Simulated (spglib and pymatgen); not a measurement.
Space group P-6m2 (No. 187); a = 4.3691 Å, b = 4.3691 Å, c = 4.7936 Å, α = 90.00°, β = 90.00°, γ = 120.00°

```
atom  site  symmetry       x       y       z
----  ----  --------  ------  ------  ------
Ba      1a      -6m2  0.0000  0.0000  0.0000
As      1f      -6m2  0.6667  0.3333  0.5000
Pd      1d      -6m2  0.3333  0.6667  0.5000
```

Question: Which reflections appear in the electron diffraction pattern down [210]?

Answer: one of each Friedel pair, out to 0.95 1/Å (kinematic intensities, thin crystal, no double diffraction; above 0.5 % of the strongest):

```tsv
hkl	g (1/Å)	d (Å)	I (%)
001	0.209	4.794	0.7
002	0.417	2.397	100
1 -2 0	0.458	2.185	86
1 -2 1	0.503	1.988	2.0
1 -2 -1	0.503	1.988	2.0
1 -2 2	0.619	1.615	49
1 -2 -2	0.619	1.615	49
003	0.626	1.598	1.5
1 -2 3	0.775	1.290	1.0
1 -2 -3	0.775	1.290	1.0
004	0.834	1.198	25
2 -4 0	0.916	1.092	20
2 -4 1	0.939	1.065	0.7
2 -4 -1	0.939	1.065	0.7
1 -2 4	0.952	1.051	18
1 -2 -4	0.952	1.051	18
```

Coordinates from mp-9744 of the Materials Project (computed, not measured). (spglib and pymatgen; tolerance 0.01 Å.)
